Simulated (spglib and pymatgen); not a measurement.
Space group P4/nmm, origin choice 1 (No. 129); a = 4.4778 Å, b = 4.4778 Å, c = 9.0684 Å, α = 90.00°, β = 90.00°, γ = 90.00°

| atom | site | symmetry | x | y | z |
|---|---|---|---|---|---|
| Sm | 2c | 4mm | 0.5000 | 0.0000 | 0.2715 |
| Te | 2a | -4m2 | 0.0000 | 0.0000 | 0.0000 |
| Te | 2c | 4mm | 0.0000 | 0.5000 | 0.3709 |

### Question
List the strongest reflections for Cu Kα radiation (λ = 1.54184 Å).

### Answer
Simulated powder pattern, Cu Kα, λ = 1.54184 Å (kinematic, ideal powder, no thermal factors, no anomalous dispersion; the 30 strongest lines at most, above 1 %, up to 2θ = 90°):

```
2θ (°)  I/Imax (%)    hkl
------  ----------  -----
22.14           13  (101)
28.01           16  (102)
28.18           25  (110)
29.55           38  (003)
29.89          100  (111)
34.55           98  (112)
35.84           56  (103)
40.28           67  (200)
46.44          4.1  (211)
49.45          6.3  (114)
49.78          6.3  (212)
50.74           33  (203)
54.59           16  (105)
55.01           32  (213)
57.89          4.9  (204)
58.28           22  (220)
58.66          5.6  (115)
65.14           11  (106)
65.97          4.4  (310)
66.69           14  (223)
66.88           19  (311)
68.83          7.4  (116)
69.55           25  (312)
69.99           15  (215)
70.34          7.7  (303)
79.44           12  (216)
83.97          4.7  (305)
84.30          9.6  (323)
87.05          7.4  (400)
87.37          3.8  (315)
```

The structure is the DFT-relaxed one (GGA, GGA+U or r2SCAN) of Materials Project entry mp-1019266. By spglib and pymatgen, symprec 0.01 Å.
